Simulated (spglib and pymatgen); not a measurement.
Film: Nb5GaSn2, I4/mcm (No. 140), a = b = 10.6945 Å, c = 5.1817 Å, α = β = γ = 90.00°.

Substrate: GaN, P6₃mc (No. 186), a = b = 3.1889 Å, c = 5.1924 Å, α = β = 90.00°, γ = 120.00°; face (110).

### Question
Find a small coincidence cell for low-index faces of Nb5GaSn2 on GaN (110), and its misfit.

### Answer
Several could match; the one computed here: lattice matching after Zur and McGill, cells up to 250 Å², about 3 % in length and 1 % in angle, strain as put on the film; geometry alone, chemistry at the interface ignored.

| film face | film meshes | substrate meshes | area (Å²) | side 1 (Å) | side 2 (Å) | angle (°) | strain 1 (%) | strain 2 (%) |
|---|---|---|---|---|---|---|---|---|
| (001) | none | – | – | – | – | – | – | – |
| (100) | none | – | – | – | – | – | – | – |
| (110) | 6 | 8 | 229.4 | 5.19 | 44.19 | 90.0 | +0.2 | -2.6 |
| (101) | none | – | – | – | – | – | – | – |

GaN: Coordinates from mp-804 of the Materials Project (computed, not measured).

The structure is the DFT-relaxed one (GGA, GGA+U or r2SCAN) of Materials Project entry mp-17230. Worked out with spglib and pymatgen to 0.01 Å.
